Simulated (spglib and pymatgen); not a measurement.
# YbCu$_{4}$Ag structure problem

A powder of YbCu₄Ag is cubic.

Simulated powder pattern, Co Kα, λ = 1.79026 Å (kinematic, ideal powder, no thermal factors, no anomalous dispersion; the 18 strongest lines at most, above 1 %, up to 2θ = 90°):

```tsv
2θ (°)	I/Imax (%)
25.25	8.9
29.23	3.2
41.82	56
49.48	100
51.84	20
66.73	2.6
68.71	1.4
76.36	20
81.94	31
```

Question: Assign Miller indices and find the cell.

Answer: With 1/d² = (h² + k² + l²)/a², the values of sin²θ stand in the ratios 3 : 4 : 8 : 11 : 12 : 19 : 20 : 24 : 27. Centring F, a = b = c = 7.094 Å, α = β = γ = 90.00°. Lines: 25.25° (111), 29.23° (200), 41.82° (220), 49.48° (311), 51.84° (222), 66.73° (331), 68.71° (420), 76.36° (422), 81.94° (511)+(333). The structure behind the pattern has space group F-43m (No. 216); the lines alone need not fix it.

Structure: Materials Project mp-1077741, relaxed with DFT. Analysis: spglib and pymatgen, 0.01 Å.
